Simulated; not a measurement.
Molecule: isopropyl alcohol, C₃H₈O (charge 0, singlet). SMILES: CC(C)O
Coordinates optimised at B3LYP-D3(BJ)/def2-TZVP:
```xyz
12

O      0.0347     1.3712    -0.1556
C     -0.0020     0.0373     0.3642
H      0.8765     1.7719     0.0865
H      0.0091     0.0792     1.4623
C     -1.3197    -0.5631    -0.0881
C      1.1999    -0.7688    -0.1098
H     -1.3550    -0.6146    -1.1781
H      1.2108    -0.8247    -1.2002
H     -2.1540     0.0500     0.2534
H      2.1353    -0.3089     0.2197
H     -1.4404    -1.5708     0.3127
H      1.1710    -1.7843     0.2909
```

Property: vertical triplet-singlet gap (E(triplet) - E(singlet); each state is the SCF solution reached for its spin), in kcal/mol. Valence correlation only, unless marked. Open shells are spin-unrestricted. Spin-orbit coupling is left out. Non-relativistic. 

| level | program | vertical triplet-singlet gap (kcal/mol) |
|---|---|---|
| HF/aug-cc-pVDZ | unnamed code | 133.2 |
| RI-HF/aug-cc-pVTZ | unnamed code | 132.8 |
| SVWN5/def2-TZVPD | unnamed code | 144.3 |
| PBE/def2-TZVPD | unnamed code | 143.1 |
| r2SCAN/def2-TZVPD | unnamed code | 146.8 |
| B3LYP/def2-TZVPD | unnamed code | 150.0 |
| PBE0/def2-TZVPD | unnamed code | 149.8 |
| BHLYP/def2-TZVPD | unnamed code | 152.9 |
| CAM-B3LYP/def2-TZVPD | unnamed code | 154.3 |
| wB97M-V/def2-TZVPD | unnamed code | 157.2 |
| wB97X-V/def2-TZVPD | unnamed code | 158.1 |
| B2PLYP/def2-TZVPD | unnamed code | 155.9 |
| MP2/aug-cc-pVDZ | unnamed code | 162.9 |
| RI-MP2/aug-cc-pVTZ | unnamed code | 165.8 |
| SCS-MP2/aug-cc-pVDZ | unnamed code | 162.5 |
| CCSD/aug-cc-pVDZ | unnamed code | 153.3 |
| CCSD(T)/aug-cc-pVDZ | unnamed code | 153.1 |
